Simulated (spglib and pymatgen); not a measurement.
**SmOs2 in P6₃/mmc**

Space group P6₃/mmc (No. 194); a = b = 5.309 Å, c = 9.064 Å, α = β = 90.00°, γ = 120.00°

```json
[
 {"atom": "Sm", "site": "4f", "symmetry": "3m.", "x": "0.3333", "y": "0.6667", "z": "0.0649"},
 {"atom": "Os", "site": "6h", "symmetry": "mm2", "x": "0.3401", "y": "0.1701", "z": "0.2500"},
 {"atom": "Os", "site": "2a", "symmetry": "-3m.", "x": "0.0000", "y": "0.0000", "z": "0.0000"}
]
```

Describe the stacking of atomic layers parallel to (001) and the surface mesh of an ideal cut.

Surface mesh 5.309 Å × 5.309 Å, angle 120.0°, area 24.41 Å². The stacking repeats (up to a lateral shift) every 9.064 Å. Layers (atoms within 0.1 Å grouped), per mesh:

```csv
layer,height (Å),atoms,gap to next (Å)
1,0.00,Os3,1.68
2,1.68,Sm,0.59
3,2.27,Os,0.59
4,2.85,Sm,1.68
5,4.53,Os3,1.68
6,6.21,Sm,0.59
7,6.80,Os,0.59
8,7.39,Sm,1.68
```

Coordinates from mp-570007 of the Materials Project (computed, not measured). Worked out with spglib and pymatgen to 0.01 Å.
